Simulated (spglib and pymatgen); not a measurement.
## TmAgSe2 structure problem

Space group P2₁2₁2₁ (No. 19); a = 4.173 Å, b = 6.801 Å, c = 13.613 Å, α = β = γ = 90.00°

| atom | site | symmetry | x | y | z |
|---|---|---|---|---|---|
| Tm | 4a | 1 | 0.2268 | 0.2916 | 0.1284 |
| Ag | 4a | 1 | 0.0055 | 0.7918 | 0.1245 |
| Se | 4a | 1 | 0.7268 | 0.0868 | 0.2261 |
| Se | 4a | 1 | 0.2301 | 0.0146 | 0.9729 |

### Question
Compute the powder pattern for Cu Kα radiation (λ = 1.54184 Å).

### Answer
Simulated powder pattern, Cu Kα, λ = 1.54184 Å (kinematic, ideal powder, no thermal factors, no anomalous dispersion; the 30 strongest lines at most, above 1 %, up to 2θ = 90°):

```json
[
 {"2θ (°)": "14.56", "d (Å)": "6.084", "I/Imax (%)": "20", "hkl": "(011)"},
 {"2θ (°)": "22.28", "d (Å)": "3.990", "I/Imax (%)": "23", "hkl": "(101)"},
 {"2θ (°)": "25.03", "d (Å)": "3.558", "I/Imax (%)": "38", "hkl": "(102)+(110)"},
 {"2θ (°)": "25.89", "d (Å)": "3.442", "I/Imax (%)": "26", "hkl": "(111)"},
 {"2θ (°)": "26.19", "d (Å)": "3.403", "I/Imax (%)": "26", "hkl": "(004)"},
 {"2θ (°)": "26.20", "d (Å)": "3.401", "I/Imax (%)": "18", "hkl": "(020)"},
 {"2θ (°)": "28.31", "d (Å)": "3.153", "I/Imax (%)": "100", "hkl": "(112)"},
 {"2θ (°)": "29.07", "d (Å)": "3.072", "I/Imax (%)": "18", "hkl": "(103)"},
 {"2θ (°)": "29.35", "d (Å)": "3.043", "I/Imax (%)": "12", "hkl": "(014)"},
 {"2θ (°)": "31.97", "d (Å)": "2.800", "I/Imax (%)": "51", "hkl": "(113)"},
 {"2θ (°)": "32.91", "d (Å)": "2.721", "I/Imax (%)": "34", "hkl": "(023)"},
 {"2θ (°)": "34.66", "d (Å)": "2.588", "I/Imax (%)": "24", "hkl": "(121)"},
 {"2θ (°)": "36.55", "d (Å)": "2.458", "I/Imax (%)": "65", "hkl": "(122)"},
 {"2θ (°)": "37.38", "d (Å)": "2.406", "I/Imax (%)": "98", "hkl": "(024)"},
 {"2θ (°)": "39.53", "d (Å)": "2.280", "I/Imax (%)": "28", "hkl": "(123)"},
 {"2θ (°)": "41.78", "d (Å)": "2.162", "I/Imax (%)": "33", "hkl": "(115)"},
 {"2θ (°)": "42.54", "d (Å)": "2.125", "I/Imax (%)": "13", "hkl": "(025)"},
 {"2θ (°)": "43.36", "d (Å)": "2.087", "I/Imax (%)": "12", "hkl": "(200)"},
 {"2θ (°)": "45.51", "d (Å)": "1.993", "I/Imax (%)": "45", "hkl": "(106)"},
 {"2θ (°)": "45.53", "d (Å)": "1.992", "I/Imax (%)": "20", "hkl": "(130)"},
 {"2θ (°)": "45.98", "d (Å)": "1.974", "I/Imax (%)": "38", "hkl": "(211)"},
 {"2θ (°)": "46.05", "d (Å)": "1.971", "I/Imax (%)": "28", "hkl": "(131)"},
 {"2θ (°)": "49.94", "d (Å)": "1.826", "I/Imax (%)": "33", "hkl": "(213)"},
 {"2θ (°)": "53.88", "d (Å)": "1.702", "I/Imax (%)": "16", "hkl": "(008)"},
 {"2θ (°)": "54.38", "d (Å)": "1.687", "I/Imax (%)": "16", "hkl": "(041)"},
 {"2θ (°)": "70.46", "d (Å)": "1.336", "I/Imax (%)": "12", "hkl": "(312)"},
 {"2θ (°)": "74.64", "d (Å)": "1.272", "I/Imax (%)": "15", "hkl": "(236)"},
 {"2θ (°)": "79.19", "d (Å)": "1.210", "I/Imax (%)": "13", "hkl": "(1 2 10)"},
 {"2θ (°)": "79.24", "d (Å)": "1.209", "I/Imax (%)": "15", "hkl": "(154)"},
 {"2θ (°)": "86.62", "d (Å)": "1.124", "I/Imax (%)": "16", "hkl": "(252)+(1 3 10)"}
]
```

Coordinates from mp-1188652 of the Materials Project (computed, not measured). By spglib and pymatgen, symprec 0.01 Å.
